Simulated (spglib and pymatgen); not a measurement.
Data:

```yaml
crystal:
  lattice:
    - [6.96770, 0.00000, 0.00000]
    - [-3.48385, 6.03421, 0.00000]
    - [0.00000, 0.00000, 3.98325]
  atoms:
    - { symbol: Ho, position: [0.41514, 0.41514, 0.50000] }
    - { symbol: Ho, position: [0.00000, 0.58486, 0.50000] }
    - { symbol: Ho, position: [0.58486, 0.00000, 0.50000] }
    - { symbol: Al, position: [0.76654, 0.76654, 0.00000] }
    - { symbol: Al, position: [0.00000, 0.23346, 0.00000] }
    - { symbol: Al, position: [0.23346, 0.00000, 0.00000] }
    - { symbol: Cu, position: [0.00000, 0.00000, 0.50000] }
    - { symbol: Cu, position: [0.66667, 0.33333, 0.00000] }
    - { symbol: Cu, position: [0.33333, 0.66667, 0.00000] }
```

Question: Reduce this cell to its standard setting and name the space group.

Answer: Hexagonal, point group -6m2, Pearson symbol hP9; the primitive cell holds 9 atoms. Sites, in one of the equivalent choices of origin:

Space group P-62m (No. 189); a = 6.9677 Å, b = 6.9677 Å, c = 3.9832 Å, α = 90.00°, β = 90.00°, γ = 120.00°

| atom | site | symmetry | x | y | z |
|---|---|---|---|---|---|
| Ho | 3g | m2m | 0.4151 | 0.4151 | 0.5000 |
| Al | 3f | m2m | 0.0000 | 0.2335 | 0.0000 |
| Cu | 1b | -62m | 0.0000 | 0.0000 | 0.5000 |
| Cu | 2c | -6.. | 0.3333 | 0.6667 | 0.0000 |

The structure is the DFT-relaxed one (GGA, GGA+U or r2SCAN) of Materials Project entry mp-1078489. (spglib and pymatgen; tolerance 0.01 Å.)
